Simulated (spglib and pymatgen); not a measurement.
**Sr3LiIrO6 in R-3c**

```cif
data_Ir6Li6O36Sr18
_chemical_formula_sum 'Li6 Sr18 Ir6 O36'
_space_group_name_H-M_alt 'R-3c :H'
_space_group_IT_number 167
_space_group_name_Hall '-R 3 2"c'
_cell_length_a 9.73104
_cell_length_b 9.73104
_cell_length_c 11.24038
_cell_angle_alpha 90.000
_cell_angle_beta 90.000
_cell_angle_gamma 120.000
loop_
_atom_site_label
_atom_site_type_symbol
_atom_site_symmetry_multiplicity
_atom_site_Wyckoff_symbol
_atom_site_fract_x
_atom_site_fract_y
_atom_site_fract_z
_atom_site_occupancy
Li1 Li 6 a 0.00000 0.00000 0.25000 1
Sr1 Sr 18 e 0.35825 0.35825 0.75000 1
Ir1 Ir 6 b 0.00000 0.00000 0.00000 1
O1 O 36 f 0.17516 0.02177 0.10619 1
```

### Question
Describe the stacking of atomic layers parallel to (001) and the surface mesh of an ideal cut.

### Answer
Surface mesh 9.731 Å × 9.731 Å, angle 120.0°, area 82.01 Å². The stacking repeats (up to a lateral shift) every 3.747 Å. Layers (atoms within 0.1 Å grouped), per mesh:

| layer | height (Å) | atoms | gap to next (Å) |
|---|---|---|---|
| 1 | 0.00 | O3 | 0.26 |
| 2 | 0.26 | Li Sr3 | 0.26 |
| 3 | 0.51 | O3 | 0.68 |
| 4 | 1.19 | Ir | 0.68 |
| 5 | 1.87 | O3 | 0.26 |
| 6 | 2.13 | Li Sr3 | 0.26 |
| 7 | 2.39 | O3 | 0.68 |
| 8 | 3.07 | Ir | 0.68 |

Structure: Materials Project mp-6071, relaxed with DFT. Analysis: spglib and pymatgen, 0.01 Å.
